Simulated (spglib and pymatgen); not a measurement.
Space group C2/m (No. 12); a = 26.8137 Å, b = 4.3572 Å, c = 20.3310 Å, α = γ = 90.00°, β = 100.13°

```
atom  site  symmetry       x       y       z
----  ----  --------  ------  ------  ------
Cs      2a       2/m  0.0000  0.0000  0.0000
Cs      4i         m  0.3041  0.0000  0.4084
Tm      2d       2/m  0.0000  0.5000  0.5000
Tm      4i         m  0.0324  0.0000  0.7588
Tm      4i         m  0.1535  0.5000  0.2247
Tm      4i         m  0.3377  0.0000  0.1817
Tm      4i         m  0.2035  0.0000  0.0711
Tm      4i         m  0.0928  0.0000  0.3729
Te      4i         m  0.0759  0.0000  0.2193
Te      4i         m  0.0056  0.5000  0.3501
Te      4i         m  0.2318  0.0000  0.2222
Te      4i         m  0.0802  0.0000  0.5153
Te      4i         m  0.1340  0.0000  0.7191
Te      4i         m  0.4388  0.0000  0.1402
Te      4i         m  0.1290  0.5000  0.0708
Te      4i         m  0.2911  0.5000  0.0775
Te      4i         m  0.3284  0.0000  0.6211
```

Q: Decompose the zone-centre vibrations into irreducible representations and say which are IR or Raman active.

A: Point group 2/m, 32 atoms in the primitive cell, 96 modes. Γ = 30Ag + 15Bg + 17Au + 34Bu. Acoustic: Au + 2Bu. IR active: 16Au + 32Bu. Raman active: 30Ag + 15Bg. Silent: none. (Labels as in phonopy's character tables, standard setting.)

Coordinates from mp-1201357 of the Materials Project (computed, not measured). Analysis: spglib and pymatgen, 0.01 Å.
